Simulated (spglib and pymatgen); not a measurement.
## La$_{3}$Ni$_{2}$B$_{2}$N$_{3}$: a form to analyse

An unreduced description of a crystal follows.

```xyz
10
Lattice="2.2818 -0.7577 -4.7542 9.8684 -2.1546 2.0947 -19.1895 1.3367 -6.4380" Properties=species:S:1:pos:R:3 pbc="T T T"
B     -4.4411     0.0929    -2.3168
B      4.8185    -2.0846    -3.4957
La     2.4644    -1.4589    -1.7403
La    -2.0869    -0.5329    -4.0722
La     1.3296    -1.3747    -5.2833
N     -3.1737    -0.1650    -1.6674
N      0.1887    -0.9959    -2.9062
N      3.5511    -1.8267    -4.1451
Ni    -5.0423    -1.2154    -3.8893
Ni    -3.9014    -1.5942    -6.2664
```

Task: What is the symmetry of this crystal? Give space group, standard cell and sites.

Result: Tetragonal, point group 4/mmm, Pearson symbol tI20; the primitive cell holds 10 atoms. Sites, in one of the equivalent choices of origin:

Space group I4/mmm (No. 139); a = b = 3.7671 Å, c = 19.9319 Å, α = β = γ = 90.00°

```
atom  site  symmetry       x       y       z
----  ----  --------  ------  ------  ------
La      4e       4mm  0.0000  0.0000  0.3696
La      2a     4/mmm  0.0000  0.0000  0.0000
Ni      4d      -4m2  0.0000  0.5000  0.2500
B       4e       4mm  0.0000  0.0000  0.1999
N       4e       4mm  0.0000  0.0000  0.1273
N       2b     4/mmm  0.0000  0.0000  0.5000
```

Structure: Materials Project mp-6114, relaxed with DFT. (spglib and pymatgen; tolerance 0.01 Å.)
